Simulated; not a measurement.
System: MoF$_{2}$ (charge 0, quintet). SMILES: [Mo]([F])[F]

Atoms: Mo1, F2, F3. Bonds: Mo1-F2, Mo1-F3.

Bond lengths (Å) and angles (degrees) optimised at HF/STO-3G with the program; HF/3-21G with the program; HF/6-31G* with LANL2DZ past Ar with the program; PBE/6-31G* with LANL2DZ past Ar with the program; B3LYP/LANL2DZ with the program; B3LYP/6-31G* with LANL2DZ past Ar with the program, each started from the B3LYP-D3(BJ)/def2-TZVP structure of the last column. A row stands for all coordinates that are equal there. 6-31G* holds six Cartesian d functions. No wavenumbers were computed at HF/STO-3G, PBE/6-31G* with LANL2DZ past Ar, B3LYP/LANL2DZ, so these may be saddle points.

```tsv
coordinate	HF/STO-3G	HF/3-21G	HF/6-31G* with LANL2DZ past Ar	PBE/6-31G* with LANL2DZ past Ar	B3LYP/LANL2DZ	B3LYP/6-31G* with LANL2DZ past Ar	B3LYP-D3(BJ)/def2-TZVP
Mo1-F2	1.791	1.904	1.898	1.875	1.915	1.876	1.882
F2-Mo1-F3	125.6	129.9	139.2	132.8	131.1	134.2	135.4
```

Mean signed difference of all 2 bond lengths from B3LYP-D3(BJ)/def2-TZVP: HF/STO-3G -0.091 Å, HF/3-21G 0.022 Å, HF/6-31G* with LANL2DZ past Ar 0.016 Å, PBE/6-31G* with LANL2DZ past Ar -0.007 Å, B3LYP/LANL2DZ 0.034 Å, B3LYP/6-31G* with LANL2DZ past Ar -0.005 Å.
